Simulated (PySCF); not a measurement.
Gas-phase reaction: TeO2 + H2O2 → H2Te + 4 O

Method: PySCF energies plus ideal-gas RRHO corrections (1 bar). † marks an energy on the PBE0/def2-TZVP geometry and frequencies; other levels use their own. MP2 freezes the core. Open shells (unrestricted): O (multiplicity 3); the rest are closed-shell singlets. Spin-orbit splitting is ignored; it lowers the true energy and changes the entropy of O. Te: scalar-relativistic def2 core potential, no spin-orbit coupling. MP2 isn't extrapolated to the basis-set limit.

```json
[
 {"level": "BLYP/def2-TZVP†", "ΔH°(298 K), kJ": "[?]"},
 {"level": "M06-2X/def2-TZVP†", "ΔH°(298 K), kJ": "[?]"},
 {"level": "MP2/def2-TZVPP†", "ΔH°(298 K), kJ": "1347"},
 {"level": "PBE0/def2-SVP†", "ΔH°(298 K), kJ": "[?]"},
 {"level": "PBE0/def2-TZVP", "ΔH°(298 K), kJ": "1211"},
 {"level": "ωB97M-V/def2-TZVP†", "ΔH°(298 K), kJ": "1226"}
]
```

Task: Complete the blanks.

Result: 
- BLYP/def2-TZVP†, ΔH°(298 K), kJ: 1356
- M06-2X/def2-TZVP†, ΔH°(298 K), kJ: 1213
- PBE0/def2-SVP†, ΔH°(298 K), kJ: 1112
